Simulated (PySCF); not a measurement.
Gas-phase reaction: 3 Sn(OH)2 + 6 F → 3 SnH2F2 + 2 O3

Computed with PySCF and rigid-rotor harmonic-oscillator thermochemistry at 1 bar. † marks an energy on the PBE0/def2-TZVP geometry and frequencies; other levels use their own. CCSD(T) freezes the core. Open shells (unrestricted): F (multiplicity 2); the rest are closed-shell singlets. Spin-orbit splitting is ignored; it lowers the true energy and changes the entropy of F. Sn: scalar-relativistic def2 core potential, no spin-orbit coupling. Sn(OH)2, SnH2F2: computed as isolated molecules; such fragments, hydroxides, amides, oligomers or adducts are transient or little studied in the gas. CCSD(T) isn't extrapolated to the basis-set limit. Strong static correlation: O3. Warning, large T1 diagnostic: O3 (CCSD(T)/def2-TZVPP†).

```json
[
 {"level": "BLYP/def2-TZVP†", "ΔH°(298 K), kJ": "(withheld)"},
 {"level": "CCSD(T)/def2-TZVPP†", "ΔH°(298 K), kJ": "-403"},
 {"level": "HF/def2-TZVP†", "ΔH°(298 K), kJ": "(withheld)"},
 {"level": "M06-2X/def2-TZVP†", "ΔH°(298 K), kJ": "-359"},
 {"level": "PBE/def2-SVP", "ΔH°(298 K), kJ": "-764"},
 {"level": "PBE0/def2-QZVP†", "ΔH°(298 K), kJ": "(withheld)"},
 {"level": "PBE0/def2-TZVP", "ΔH°(298 K), kJ": "-434"},
 {"level": "r2SCAN/def2-TZVP†", "ΔH°(298 K), kJ": "(withheld)"},
 {"level": "ωB97M-V/def2-TZVP†", "ΔH°(298 K), kJ": "-427"}
]
```

**Question.** Complete the blanks.

**Answer.** 
- BLYP/def2-TZVP†, ΔH°(298 K), kJ: -583
- HF/def2-TZVP†, ΔH°(298 K), kJ: 574
- PBE0/def2-QZVP†, ΔH°(298 K), kJ: -416
- r2SCAN/def2-TZVP†, ΔH°(298 K), kJ: -530
